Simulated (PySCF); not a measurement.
Gas-phase reaction: 4 GeHCl3 ⇌ 2 GeH2Cl2 + Cl2 + 2 GeCl3

Computed with PySCF (xtb for GFN2) and rigid-rotor harmonic-oscillator thermochemistry at 1 bar. † marks an energy on the PBE0/def2-TZVP geometry and frequencies; other levels use their own. MP2 and CCSD(T) freeze the core. 6-31G* has spherical d functions here. Open shells (unrestricted): GeCl3 (multiplicity 2); the rest are closed-shell singlets. GFN2 has no spin-polarisation term. Ge: all electrons, no relativistic terms. GeCl3: computed as isolated molecules; such fragments, hydroxides, amides, oligomers or adducts are transient or little studied in the gas. MP2 isn't extrapolated to the basis-set limit; its ΔH°(298 K) is 594.2 kJ in def2-SVP and 585.9 kJ in def2-TZVPP. CCSD(T) isn't extrapolated to the basis-set limit. The harmonic model lacks anharmonicity and excited electronic states, which grow with temperature; levels with a mode under 35 cm⁻¹ are left out.

```
level               ΔE electronic, kJ  ΔH°(298 K), kJ  ΔS°(298 K), J/K  ΔG°(800 K), kJ
------------------  -----------------  --------------  ---------------  --------------
BLYP/def2-TZVP†                   442             436              178             296
CCSD(T)/def2-SVP†                 570             564              178             424
GFN2-xTB                          377             376              176             238
HF/6-31G*                         506             500              180             359
MP2/def2-SVP†                     600             594              178             454
PBE/def2-SVP                      503             498              180             356
PBE0/def2-QZVP†                   513             507              178             367
PBE0/def2-SVP†                    544             538              178             398
LDA/def2-TZVP†                    533             528              178             388
ωB97M-V/def2-TZVP†                538             533              178             393
ωB97X-V/def2-TZVP†                558             552              178             412
```
ΔH° is lowest at GFN2-xTB and highest at MP2/def2-SVP†. No reference value is set beside these.
